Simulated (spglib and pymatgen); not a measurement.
Simulated powder pattern, Cu Kα1, λ = 1.54056 Å (kinematic, ideal powder, no thermal factors, no anomalous dispersion; the 14 strongest lines at most, above 1 %, up to 2θ = 90°):

| 2θ (°) | I/Imax (%) |
|---|---|
| 11.39 | 49 |
| 22.60 | 36 |
| 24.40 | 44 |
| 27.82 | 63 |
| 28.06 | 49 |
| 30.15 | 79 |
| 30.82 | 98 |
| 31.67 | 43 |
| 32.64 | 100 |
| 39.78 | 30 |
| 41.66 | 48 |
| 50.71 | 37 |
| 53.97 | 21 |
| 55.15 | 23 |

Task: Which structure gives this pattern?
A. PbCO3, Pnma (No. 62), a = 6.0650 Å, b = 5.1869 Å, c = 8.5430 Å, α = β = γ = 90.00°
B. Pb3SO6, Cmcm (No. 63), a = 10.3901 Å, b = 12.3743 Å, c = 6.0318 Å, α = β = γ = 90.00°
C. Pb3(BrO)2, Pnma (No. 62), a = 12.3687 Å, b = 5.9225 Å, c = 9.9745 Å, α = β = γ = 90.00°
D. PbCO3, P2₁/c (No. 14), a = 5.2602 Å, b = 8.5654 Å, c = 6.2813 Å, α = γ = 90.00°, β = 90.08°

Result: C, Pb3(BrO)2, Pnma (No. 62), a = 12.3687 Å, b = 5.9225 Å, c = 9.9745 Å, α = β = γ = 90.00°

Other candidates: Pb3SO6, DFT-relaxed, Materials Project mp-22577; PbCO3, DFT-relaxed, Materials Project mp-1105697; PbCO3, DFT-relaxed, Materials Project mp-19893.

Coordinates from mp-505284 of the Materials Project (computed, not measured). (spglib and pymatgen; tolerance 0.01 Å.)
